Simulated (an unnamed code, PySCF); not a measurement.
B(AsH2)(H)(OMe) (CH6AsBO), SMILES COB[AsH2].

Coordinates come from a B3LYP-D3(BJ)/def2-SVP optimisation. This is a generated structure with no PubChem entry under its InChIKey; it may be hypothetical. Other conformers were not sampled.

Vertical ionisation energy (IE) and electron affinity (EA) in eV. Rows of orbital energies are one-electron estimates. Where ΔSCF, EOM or ADC give a negative EA the extra electron is unbound and the value depends on the basis.

```tsv
level	IE	EA
−ε(HOMO), −ε(LUMO), HF/def2-TZVP (PySCF)	9.45	-2.75
−ε(HOMO), −ε(LUMO), PBE/def2-TZVP (PySCF)	5.92	1.48
ΔSCF, CAM-B3LYP/def2-SVPD (unnamed code), final states of multiplicity 2 and 2	9.26	-1.12
ΔSCF, PBE/def2-SVPD (unnamed code), final states of multiplicity 2 and 2	8.98	-0.93
```

**Question.** What vertical singlet–triplet gap does ΔSCF give with CAM-B3LYP/def2-SVPD (unnamed code) and with PBE/def2-SVPD (unnamed code)? (Estimate from the structure and the level; the computed values follow.)

**Answer.** 4.65 and 4.27 eV (triplet above singlet where positive).
